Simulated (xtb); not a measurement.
A run for xtb: GFN-FF on CH2BNO2 (SMILES O=C=NBO).

```
$ xtb mol.xyz --gfnff --sp --chrg 0 --uhf 0
7

O      2.82548194    -0.84303923     0.09095717
C      1.80199046    -0.28944480     0.03109567
N      0.79697386     0.36058618    -0.03918787
B     -0.62478917     0.45660203    -0.04928005
O     -1.35436067    -0.68081704     0.07338975
H     -1.14092639     1.52398504    -0.16407192
H     -2.30437002    -0.52787218     0.05709723
```

It printed:

```
[...]
           -------------------------------------------------
          |                Calculation Setup                |
           -------------------------------------------------



          ==================== Thresholds ====================
          CN  :   150.00000
          rep :   500.00000
          disp:  2500.00000
          HB1 :   250.00000
          HB2 :   450.00000

          Pauling EN used:
          Z : 1  EN :  2.20
          Z : 5  EN :  2.04
          Z : 6  EN :  2.55
          Z : 7  EN :  3.04
          Z : 8  EN :  3.44
          electric field strengths (au): 0.000

           -------------------------------------------------
          |           Force Field Initialization            |
           -------------------------------------------------

          distances ...
          ----------------------------------------
          generating topology and atomic info file ...
          pair mat ...
          computing topology distances matrix with Floyd-Warshall algo ...
          making topology EEQ charges ...
          #fragments for EEQ constrain: 1
          ----------------------------------------
          generating topology and atomic info file ...
          pair mat ...
          computing topology distances matrix with Floyd-Warshall algo ...
          making topology EEQ charges ...
          #fragments for EEQ constrain: 1
          rings ...
          # BATM   16
          # H in HB   2
          doing iterative Hueckel for 1 subsystem(s) ...

  atom   neighbors  erfCN metchar sp-hybrid imet pi  qest     coordinates
    1  O       1    0.98   0.00         2    0    1  -0.311    5.339387   -1.593113    0.171884
    2  C       2    1.93   0.00         1    0    1   0.214    3.405268   -0.546971    0.058762
    3  N       2    1.92   0.00         2    0    1  -0.134    1.506062    0.681409   -0.074054
    4  B       3    2.77   0.02         2    0    1   0.253   -1.180680    0.862853   -0.093126
    5  O       2    1.92   0.00         3    0    1  -0.401   -2.559371   -1.286558    0.138687
    6  H       1    0.95   0.02         0    0    0   0.087   -2.156038    2.879914   -0.310051
    7  H       1    0.97   0.00         0    0    0   0.293   -4.354628   -0.997534    0.107898

          #atoms :   7
          #bonds :   6
          #angl  :   6
          #tors  :   5
          #nmol  :   1
          #optfrag :   1
           -------------------------------------------------
          |                   G F N - F F                   |
          |          A general generic force-field          |
          |                  Version 1.0.3                  |
           -------------------------------------------------
          Number of HB bonds (bound hydrogen)     24
          Number of HB bonds (unbound hydrogen)   12
          Number of XB bonds                      0

 E+G (total)                   0 d,  0 h,  0 min,  0.000 sec
 distance/D3 list               ...        0 min,  0.000 sec (  0.932%)
 non bonded repulsion           ...        0 min,  0.000 sec ( 14.472%)
 dCN                            ...        0 min,  0.000 sec (  4.492%)
 EEQ energy and q               ...        0 min,  0.000 sec ( 14.271%)
 D3                             ...        0 min,  0.000 sec ( 10.827%)
 EEQ gradient                   ...        0 min,  0.000 sec (  2.077%)
 bonds                          ...        0 min,  0.000 sec (  6.831%)
 bend and torsion               ...        0 min,  0.000 sec ( 19.257%)
 bonded ATM                     ...        0 min,  0.000 sec (  4.459%)
 HB/XB (incl list setup)        ...        0 min,  0.000 sec ( 17.827%)
Note: The following floating-point exceptions are signalling: IEEE_UNDERFLOW_FLAG IEEE_DENORMAL
normal termination of xtb

         :::::::::::::::::::::::::::::::::::::::::::::::::::::
         ::                     SUMMARY                     ::
         :::::::::::::::::::::::::::::::::::::::::::::::::::::
         :: total energy              -1.142485189505 Eh    ::
         :: gradient norm              0.184849247782 Eh/a0 ::
         ::.................................................::
         :: bond energy               -1.094298541476 Eh    ::
         :: angle energy               0.003719380956 Eh    ::
         :: torsion energy             0.000000002376 Eh    ::
         :: repulsion energy           0.083614057000 Eh    ::
         :: electrostat energy        -0.133821655086 Eh    ::
         :: dispersion energy         -0.002116138250 Eh    ::
         :: HB energy                  0.000000000000 Eh    ::
         :: XB energy                  0.000000000000 Eh    ::
         :: bonded atm energy          0.000417704973 Eh    ::
         :: external energy            0.000000000000 Eh    ::
         :: add. restraining           0.000000000000 Eh    ::
         :: total charge               0.000000000000 e     ::
         :::::::::::::::::::::::::::::::::::::::::::::::::::::

           -------------------------------------------------
          |                Property Printout                |
           -------------------------------------------------

molecular dipole:
                 x           y           z       tot (Debye)
 q only:       -2.021       0.937      -0.101       5.667

           -------------------------------------------------
          | TOTAL ENERGY               -1.142485189505 Eh   |
          | GRADIENT NORM               0.184849247782 Eh/α |
           -------------------------------------------------
########################################################################
[WARNING] Runtime exception occurred
-1- gfnff_setup: Could not read topology file.
########################################################################

------------------------------------------------------------------------
------------------------------------------------------------------------
 total:
 SCF:
```

The run finished.

Cost: about 0.020 core-seconds (a rough figure).
